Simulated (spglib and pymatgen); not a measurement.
Simulated powder pattern, Fe Kα, λ = 1.93735 Å (kinematic, ideal powder, no thermal factors, no anomalous dispersion; the 14 strongest lines at most, above 1 %, up to 2θ = 90°):

```csv
2θ (°),I/Imax (%)
25.95,17
27.68,21
35.91,100
42.93,99
46.85,39
50.85,19
57.18,28
65.42,16
70.80,15
73.71,19
74.08,27
78.67,19
81.48,18
89.27,13
```

### Question
Pick the candidate that matches the pattern.
A. TlI, Pm-3m (No. 221), a = b = c = 4.2382 Å, α = β = γ = 90.00°
B. TlI, Cmcm (No. 63), a = 4.6755 Å, b = 13.0882 Å, c = 5.2437 Å, α = β = γ = 90.00°
C. TlCl, Fm-3m (No. 225), a = b = c = 6.4391 Å, α = β = γ = 90.00°
D. BaTl2, P6₃/mmc (No. 194), a = b = 5.2941 Å, c = 8.6283 Å, α = β = 90.00°, γ = 120.00°

### Answer
D, BaTl2, P6₃/mmc (No. 194), a = b = 5.2941 Å, c = 8.6283 Å, α = β = 90.00°, γ = 120.00°

Other candidates: TlI, DFT-relaxed, Materials Project mp-22858; TlCl, DFT-relaxed, Materials Project mp-569639; TlI, DFT-relaxed, Materials Project mp-23197.

Coordinates from mp-30434 of the Materials Project (computed, not measured). By spglib and pymatgen, symprec 0.01 Å.
